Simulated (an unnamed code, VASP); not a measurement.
# Al3InN4 (random alloy of the wurtzite AlN-InN line, x = 0.25) in two plane-wave programs, part 2 of 2

Wanted: the spread between two codes on one cell, functional and k mesh. Of the first pair: The structure shown is the start of the unnamed-code relaxation below; VASP solves that cell, so the two are compared at the walk's first step.

VASP 6.6.1 and the unnamed code.

So far: Set-up; the unnamed code: relaxation, PBE.

### 3. VASP: single point, PBE, start cell, pair 1

Level of this step: PBE; plane waves and PAW (Al, N, In_d) (VASP).

The same cell, functional, mesh and smearing now go to VASP, with its own data sets.

Lines of VASP's logs that name or quote its potential files are left out.

Input file INCAR:

```
SYSTEM = Al3InN4
PREC = Accurate
ENCUT = 520
EDIFF = 1E-06
NELM = 120
ISMEAR = 0
SIGMA = 0.025
LREAL = Auto
ALGO = Normal
GGA = PE
NBANDS = 240
LORBIT = 11
LWAVE = .FALSE.
LCHARG = .FALSE.
ISIF = 2
LASPH = .TRUE.
GGA_COMPAT = .FALSE.
EFERMI = MIDGAP
KPAR = 4
```

Input file POSCAR:

```
Al3InN4
1.0
    9.7275000000      0.0000000000      0.0000000000
   -4.8637500000      8.4242600000      0.0000000000
    0.0000000000      0.0000000000     10.4250000000
Al N In
27 36 9
Direct
    0.0026082430      0.9985446793      0.9989928058
    0.1137889472      0.2204229214      0.2506091127
    0.9988822920      0.9990907213      0.5021774580
    0.1118843459      0.2236042097      0.7478944844
    0.1092260709      0.5546125120      0.2486810552
    0.1115836394      0.5595743721      0.7501007194
    0.9999433725      0.6696374518      0.5009784173
    0.3347009645      0.0020773338      0.0006139089
    0.3338869844      0.0002848915      0.4987146283
    0.4471278511      0.2226545714      0.7492757794
    0.3326833527      0.3334417504      0.9988105516
    0.4459859309      0.5569628668      0.2479040767
    0.3328197490      0.3334061389      0.4973717026
    0.4436115233      0.5524402143      0.7499280576
    0.3323635533      0.6648299079      0.0024364508
    0.3314588795      0.6679755848      0.5015155875
    0.4461467717      0.8890039006      0.7496402878
    0.6679225475      0.0003323734      0.0001534772
    0.7742465186      0.2164344405      0.2519904077
    0.6662438913      0.9997198567      0.5000287770
    0.6689199057      0.3288241341      0.9987625899
    0.7775954353      0.5550161082      0.2525467626
    0.6644250841      0.3340827562      0.5009688249
    0.7792224817      0.5561319332      0.7505419664
    0.7806817779      0.8913661259      0.2492278177
    0.6618445296      0.6624914236      0.4968345324
    0.7755170784      0.8857039075      0.7521438849
    0.1099301848      0.2242808270      0.0550791367
    0.0012190832      0.0034661798      0.3055539568
    0.1086545345      0.2218117674      0.5578225420
    0.0034224937      0.0021366862      0.8104556355
    0.1088663805      0.5549211444      0.0605179856
    0.9974732668      0.3317442719      0.3094772182
    0.1124095340      0.5550992016      0.5578033573
    0.9989156134      0.3337859943      0.8135251799
    0.1090261405      0.8861787267      0.0588297362
    0.0022460610      0.6673345789      0.3112038369
    0.1110843902      0.8900485028      0.5593573141
    0.9954078611      0.6632392637      0.8085275779
    0.4399214467      0.2215031350      0.0610935252
    0.3331417318      0.0004392077      0.3102925659
    0.4453706863      0.2225121257      0.5616690647
    0.3325219716      0.0010089907      0.8096498801
    0.4453476489      0.5544938072      0.0618513189
    0.3345569246      0.3350917469      0.3076738609
    0.4460976505      0.5575563907      0.5578513189
    0.3313439303      0.3360057738      0.8102829736
    0.4462807166      0.8844812482      0.0618705036
    0.3348894304      0.6662424949      0.3083357314
    0.4437748461      0.8901197256      0.5573045564
    0.3341620450      0.6687352954      0.8109352518
    0.7793280414      0.2227732762      0.0608057554
    0.6716916663      0.0010446021      0.3093141487
    0.7748602689      0.2209927044      0.5575923261
    0.6674761042      0.0023384843      0.8099088729
    0.7826236550      0.5615567421      0.0590215827
    0.6668835429      0.3349493012      0.3088920863
    0.7803122593      0.5552891293      0.5583213429
    0.6678850915      0.3360888672      0.8102062350
    0.7751530518      0.8903215238      0.0603069544
    0.6676937894      0.6653284680      0.3132470024
    0.7746165738      0.8862262086      0.5632517986
    0.6639832543      0.6637259534      0.8111846523
    0.0010432277      0.3317086605      0.9997601918
    0.9979821377      0.3338928286      0.5031846523
    0.0009783404      0.6681299010      0.0005755396
    0.1113881374      0.8902859124      0.2516067146
    0.1152428228      0.8925056919      0.7541870504
    0.4458219930      0.2240315470      0.2495731415
    0.4481872376      0.8896923884      0.2477026379
    0.7779381761      0.2215150055      0.7509544365
    0.6719026035      0.6693050784      0.0012565947
```

Input file KPOINTS:

```
Automatic mesh
0
Gamma
2 2 1
0 0 0
```

Potentials, in the order of the species: Al, N and In_d (PBE family, release 64).

Command:

```sh
$ mpirun -np 8 vasp_std
```

Numbers of over 12 decimals in the logs are rounded to 6 here.

Output:

```text
[banner, memory and clock lines left out]
running    8 mpi-ranks, on    1 nodes
[...]
|                                                                             |
|           W    W    AA    RRRRR   N    N  II  N    N   GGGG   !!!           |
|           W    W   A  A   R    R  NN   N  II  NN   N  G    G  !!!           |
|           W    W  A    A  R    R  N N  N  II  N N  N  G       !!!           |
|           W WW W  AAAAAA  RRRRR   N  N N  II  N  N N  G  GGG   !            |
|           WW  WW  A    A  R   R   N   NN  II  N   NN  G    G                |
|           W    W  A    A  R    R  N    N  II  N    N   GGGG   !!!           |
|                                                                             |
|     For optimal performance we recommend to set                             |
|       NCORE = 2 up to number-of-cores-per-socket                            |
|     NCORE specifies how many cores store one orbital (NPAR=cpu/NCORE).      |
|     This setting can greatly improve the performance of VASP for DFT.       |
|     The default, NCORE=1 might be grossly inefficient on modern             |
|     multi-core architectures or massively parallel machines. Do your        |
|     Unfortunately you need to use the default for GW and RPA                |
|     calculations (for HF NCORE is supported but not extensively tested      |
|     yet).                                                                   |
|                                                                             |

 LDA part: xc-table for (Slater+PW92), standard interpolation
 POSCAR, INCAR and KPOINTS ok, starting setup
[...]
entering main loop
       N       E                     dE             d eps       ncg     rms          rms(c)
DAV:   1     0.423798941638E+04    0.42380E+04   -0.15595E+05  1920   0.170E+03
DAV:   2     0.418574709255E+03   -0.38194E+04   -0.35768E+04  2056   0.453E+02
DAV:   3    -0.468740384527E+03   -0.88732E+03   -0.83499E+03  2168   0.214E+02
DAV:   4    -0.563444223260E+03   -0.94704E+02   -0.93698E+02  2768   0.735E+01
[...]
DAV:  15    -0.480874630040E+03   -0.19878E-05   -0.93687E-05  2744   0.343E-02    0.501E-02
DAV:  16    -0.480874629174E+03    0.86605E-06   -0.19376E-05  2984   0.153E-02    0.127E-02
DAV:  17    -0.480874629607E+03   -0.43304E-06   -0.53756E-06  2000   0.607E-03
   1 F= -.48087463E+03 E0= -.48087463E+03  d E =0.000000E+00
```

Hardware: 8 MPI ranks of Intel Xeon Platinum 8488C (Sapphire Rapids), shared host.

OUTCAR, selected parts (step 3):

```text
 POSITION                                       TOTAL-FORCE (eV/Angst)
 -----------------------------------------------------------------------------------
     -4.83130      8.41200     10.41450        -0.490542      0.795979      0.212142
      0.03480      1.85690      2.61260        -0.851167      0.714173     -0.412937
      4.85730      8.41660      5.23520        -0.188344      0.041343     -0.303439
      0.00080      1.88370      7.79680        -0.104533      0.088657      0.295680
     -1.63500      4.67220      2.59250         0.372294     -0.330471      0.324850
     -1.63620      4.71400      7.81980         0.243965     -0.429162     -0.188755
      6.47000      5.64120      5.22270         0.360828     -0.289205     -0.221748
      3.24570      0.01750      0.00640         0.136848     -0.138291     -0.300288
      3.24650      0.00240      5.19910        -0.148870      0.009782     -0.050861
      3.26650      1.87570      7.81120        -0.377994      0.298070      0.345122
      1.61440      2.80900     10.41260        -0.166359     -0.030094      0.114923
      1.62940      4.69200      2.58440        -0.458336     -0.258139      0.432352
      1.61590      2.80870      5.18510        -0.131755      0.100313      0.219038
      1.62830      4.65390      7.81800        -0.149258      0.456226     -0.229298
[...]
-----------------------------------------------------------------------------------
    total drift:                               -0.021664     -0.008117      0.013990

  FREE ENERGIE OF THE ION-ELECTRON SYSTEM (eV)
  ---------------------------------------------------
  free  energy   TOTEN  =      -480.8746296073 eV

  energy  without entropy=     -480.8746296073  energy(sigma->0) =     -480.87462961
```

The run ends at a pressure of 5.29 GPa, with forces up to 6.5 eV/Å.

### 4. Differences

Known differences besides the potentials themselves: the cutoff is 420 eV in the unnamed code and 520 eV in VASP (PREC = Accurate, projectors in real space). Total energies have different zeros and are not compared.

Forces on 10 of the 72 atoms, those with the largest forces and the largest differences (eV/Å; atoms numbered as in POSCAR):

| atom | unnamed code x, y, z | VASP x, y, z |
| --- | --- | --- |
| N28 | 5.174, -3.078, 2.316 | 5.174, -3.079, 2.316 |
| N33 | 0.257, -0.025, -3.757 | 0.258, -0.025, -3.782 |
| N34 | -0.262, 4.788, 1.979 | -0.262, 4.799, 1.984 |
| N35 | 3.588, 2.267, -4.317 | 3.602, 2.277, -4.321 |
| N36 | 0.244, 5.170, -2.241 | 0.243, 5.174, -2.263 |
| N38 | 0.007, 0.052, -3.436 | 0.008, 0.051, -3.462 |
| N43 | 4.884, 2.573, 1.734 | 4.883, 2.571, 1.734 |
| N48 | -0.506, 0.509, -5.339 | -0.505, 0.511, -5.347 |
| N56 | -0.116, -5.385, 3.561 | -0.116, -5.390, 3.566 |
| In68 | -0.707, -1.378, -1.340 | -0.683, -1.355, -1.339 |

The forces differ by 7.4 meV/Å r.m.s., which is 0.4 % of the r.m.s. force of 1.768 eV/Å (both taken over all components).

### 5. The unnamed code: relaxation, PBE

This run makes the geometry at which the two programs are then compared. The cell compared in this pair holds 851.51 Å³, against 854.30 Å³ for the pair before.

The structure compared here is the end of the unnamed-code relaxation.

This is the run of step 2 again, met here at its other cell.

### 6. VASP: single point, PBE, relaxed cell, pair 2

The same cell, functional, mesh and smearing now go to VASP, with its own data sets.

Changes to INCAR since step 3:

```diff
@@ -2,3 +2,3 @@
 PREC = Accurate
-ENCUT = 520
+ENCUT = 600
 EDIFF = 1E-06
```

Input file POSCAR:

```
Al3InN4
1.0
    9.7047700000     -0.0011370000     -0.0098560000
   -4.8533690000      8.4047000000     -0.0013350000
   -0.0105630000     -0.0077500000     10.4402760000
Al N In
27 36 9
Direct
    0.0021100000      0.0080700000      0.9996500000
    0.1115700000      0.2237300000      0.2501000000
    0.9991000000      0.0000900000      0.4995800000
    0.1170000000      0.2245900000      0.7496600000
    0.1130600000      0.5530400000      0.2537500000
    0.1184400000      0.5589600000      0.7440100000
    0.9990500000      0.6654100000      0.4993800000
    0.3408500000      0.0052100000      0.9882100000
    0.3374500000      0.0016100000      0.5078300000
    0.4472700000      0.2297000000      0.7499700000
    0.3326600000      0.3318400000      0.9963000000
    0.4381900000      0.5523100000      0.2559800000
    0.3352000000      0.3333900000      0.5050500000
    0.4436600000      0.5550100000      0.7461000000
    0.3357800000      0.6665900000      0.9956100000
    0.3366000000      0.6681800000      0.5044900000
    0.4475700000      0.8846400000      0.7499100000
    0.6644300000      0.9971900000      0.9989300000
    0.7766900000      0.2216800000      0.2495400000
    0.6644200000      0.9962400000      0.4996200000
    0.6590700000      0.3303000000      0.9989200000
    0.7760500000      0.5510300000      0.2599100000
    0.6632200000      0.3329100000      0.4996100000
    0.7724200000      0.5535400000      0.7400400000
    0.7804700000      0.8946600000      0.2554500000
    0.6657000000      0.6671800000      0.5010500000
    0.7755600000      0.8881900000      0.7455400000
    0.1262700000      0.2135200000      0.0677200000
    0.9913400000      0.0135600000      0.3180900000
    0.1221700000      0.2105100000      0.5677900000
    0.9870700000      0.0124800000      0.8157600000
    0.1363800000      0.5720400000      0.0738800000
    0.9984900000      0.3315100000      0.2869400000
    0.1227000000      0.5759100000      0.5627900000
    0.0232900000      0.3458500000      0.7976900000
    0.1238700000      0.9108400000      0.0417100000
    0.9911600000      0.6455700000      0.3158300000
    0.1094300000      0.8882800000      0.5408500000
    0.9871300000      0.6431100000      0.7938700000
    0.4419000000      0.2214900000      0.0415800000
    0.3380700000      0.0019000000      0.3291600000
    0.4463900000      0.2254900000      0.5631200000
    0.3575900000      0.0121600000      0.8053200000
    0.4231800000      0.5440700000      0.0679900000
    0.3213900000      0.3419200000      0.3218800000
    0.4446100000      0.5551100000      0.5615400000
    0.3346600000      0.3359900000      0.8096100000
    0.4436100000      0.8874400000      0.0408800000
    0.3234700000      0.6466400000      0.3228200000
    0.4471300000      0.8872400000      0.5629600000
    0.3344300000      0.6653200000      0.8086400000
    0.7526900000      0.2100700000      0.0617900000
    0.6850200000      0.0098500000      0.3171000000
    0.7565500000      0.2111700000      0.5497900000
    0.6581300000      0.9772800000      0.8161500000
    0.7635100000      0.5325300000      0.0782900000
    0.6840400000      0.3396200000      0.3187600000
    0.7759900000      0.5546400000      0.5554100000
    0.6582700000      0.3487600000      0.8156800000
    0.7897200000      0.9110700000      0.0702100000
    0.6654300000      0.6678200000      0.3115700000
    0.7785900000      0.8896600000      0.5597600000
    0.6676100000      0.6674200000      0.7914600000
    0.0028800000      0.3325800000      0.0062300000
    0.0024200000      0.3324900000      0.4956200000
    0.9964500000      0.6625000000      0.9985100000
    0.1067100000      0.8884700000      0.2515600000
    0.1100900000      0.8923000000      0.7474500000
    0.4464700000      0.2299600000      0.2475800000
    0.4463400000      0.8824200000      0.2474400000
    0.7739100000      0.2207900000      0.7530500000
    0.6642100000      0.6679400000      0.0006000000
```

KPOINTS is that of step 3.

Command:

```sh
$ mpirun -np 8 vasp_std
```

Output:

```text
[banner, memory and clock lines left out]
running    8 mpi-ranks, on    1 nodes
[...]
[... a notice as in an earlier step ...]

 LDA part: xc-table for (Slater+PW92), standard interpolation
 POSCAR, INCAR and KPOINTS ok, starting setup
[...]
entering main loop
       N       E                     dE             d eps       ncg     rms          rms(c)
DAV:   1     0.455121093585E+04    0.45512E+04   -0.16857E+05  1920   0.189E+03
DAV:   2     0.501945815560E+03   -0.40493E+04   -0.38015E+04  2032   0.495E+02
DAV:   3    -0.468342233166E+03   -0.97029E+03   -0.90673E+03  2168   0.228E+02
DAV:   4    -0.579878781670E+03   -0.11154E+03   -0.11020E+03  2808   0.799E+01
[...]
DAV:  16    -0.494892345278E+03    0.11795E-05   -0.13693E-05  2584   0.141E-02    0.165E-02
DAV:  17    -0.494892346795E+03   -0.15177E-05   -0.62943E-06  1984   0.688E-03    0.782E-03
DAV:  18    -0.494892346699E+03    0.96625E-07   -0.10087E-06  1136   0.405E-03
   1 F= -.49489235E+03 E0= -.49489235E+03  d E =0.000000E+00
```

Parts of OUTCAR (step 6):

```text
 POSITION                                       TOTAL-FORCE (eV/Angst)
 -----------------------------------------------------------------------------------
     -0.02925      0.06008     10.43659         0.000792      0.000066      0.001335
     -0.00572      1.87832      2.60971         0.001517     -0.001751     -0.002427
      9.69032     -0.00425      5.20591         0.003831      0.001138     -0.002103
      0.03752      1.88167      7.82520         0.001153      0.005816     -0.002861
     -1.58957      4.64604      2.64737        -0.001145     -0.004649      0.001375
     -1.57127      4.69199      7.76576        -0.000569     -0.000073     -0.001486
      6.46080      5.58757      5.20293         0.004439      0.004758     -0.000521
      3.27215      0.03574     10.31382         0.001129      0.001076      0.000766
      3.26170      0.00921      5.29856         0.001717     -0.001890     -0.012966
      3.21791      1.92424      7.82518        -0.000410     -0.001300     -0.002144
      1.60732      2.78092     10.39793        -0.005575      0.001511      0.002685
      1.56927      4.63952      2.66745        -0.003681     -0.006431     -0.001755
      1.62964      2.79775      5.26911         0.000162      0.000555     -0.006018
      1.60407      4.65841      7.78438        -0.002192     -0.002659     -0.002572
[...]
-----------------------------------------------------------------------------------
    total drift:                                0.031078     -0.019688     -0.011006

  FREE ENERGIE OF THE ION-ELECTRON SYSTEM (eV)
  ---------------------------------------------------
  free  energy   TOTEN  =      -494.8923466988 eV

  energy  without entropy=     -494.8923466988  energy(sigma->0) =     -494.89234670
```

The run ends at a pressure of -0.24 GPa, with forces up to 0.031 eV/Å.

### 7. Differences

What differs besides the data sets and the points named for the pairs above, as far as they apply: the cutoff is 420 eV in the unnamed code and 600 eV in VASP (PREC = Accurate, projectors in real space). Total energies have different zeros and are not compared.

Both answers:

| quantity | unnamed code | VASP | difference |
| --- | --- | --- | --- |
| pressure (GPa) | -0.02 | -0.24 | +0.22 |
| gap on the k mesh (eV) | 2.335 | 2.331 | +0.004 |

The largest component of a force difference here is 27 meV/Å. A gap on the mesh is an upper bound, since the band edges may lie between its points.

### 8. What came out

```
r.m.s. force difference (single point, PBE, start cell, pair 1)           : 0.42 % of the r.m.s. force
difference in gap on the k mesh (single point, PBE, relaxed cell, pair 2) : 0.0038 eV
r.m.s. force difference (single point, PBE, relaxed cell, pair 2)         : 10 meV/Å
```

The r.m.s. force difference is 10 meV/Å (single point, PBE, relaxed cell, pair 2), within the 12 meV/Å picked in this series as the mark of a large difference. How closely two codes agree says nothing of how well the functional describes the real material.

[Lines on the potential files, build, host, timing and source positions are cut from VASP's logs without a mark.]

[Logs are printed without paths, hosts, clocks, repeated set-up lines and the standing remarks that a program may print on its own settings, such as how far it seeks lower states.]

[Hosts, paths, dates, database ids (printed as entryN), source tags and the programs' standing remarks are cut or masked in the printed files.]

[VASP runs that did not converge can be left out without a line of their own.]
